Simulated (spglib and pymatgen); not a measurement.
CuAsSe in Pnma

```cif
data_As4Cu4Se4
_chemical_formula_sum 'Cu4 As4 Se4'
_space_group_name_H-M_alt 'Pnma'
_space_group_IT_number 62
_space_group_name_Hall '-P 2ac 2n'
_cell_length_a 11.74171
_cell_length_b 3.93416
_cell_length_c 5.56717
_cell_angle_alpha 90.000
_cell_angle_beta 90.000
_cell_angle_gamma 90.000
loop_
_atom_site_label
_atom_site_type_symbol
_atom_site_symmetry_multiplicity
_atom_site_Wyckoff_symbol
_atom_site_fract_x
_atom_site_fract_y
_atom_site_fract_z
_atom_site_occupancy
Cu1 Cu 4 c 0.33216 0.25000 0.41180 1
As1 As 4 c 0.48456 0.25000 0.14022 1
Se1 Se 4 c 0.16712 0.25000 0.15771 1
```

**Question.** How many optical modes are there at Γ, of which symmetry, and which show in IR and Raman spectra?

**Answer.** Point group mmm, 12 atoms in the primitive cell, 36 modes. Γ = 6Ag + 3B1g + 6B2g + 3B3g + 3Au + 6B1u + 3B2u + 6B3u. Acoustic: B1u + B2u + B3u. IR active: 5B1u + 2B2u + 5B3u. Raman active: 6Ag + 3B1g + 6B2g + 3B3g. Silent: 3Au. (Labels as in phonopy's character tables, standard setting.)

**Question.** State what symmetry allows for the dielectric, piezoelectric and elastic tensors.

**Answer.** 
| Property | Result |
|---|---|
| Point group | mmm |
| Centre of inversion | yes |
| Chiral (Sohncke) group | no |
| Spontaneous polarisation | forbidden |
| Dielectric tensor | 3 independent; non-zero ε11, ε22, ε33 |
| Piezoelectric tensor | all zero |
| Elastic tensor | 9 independent; non-zero C11, C12, C13, C22, C23, C33, C44, C55, C66 |

(Cartesian frame: a along x, b in the xy plane; Voigt indices.)

Coordinates from mp-1102382 of the Materials Project (computed, not measured). (spglib and pymatgen; tolerance 0.01 Å.)
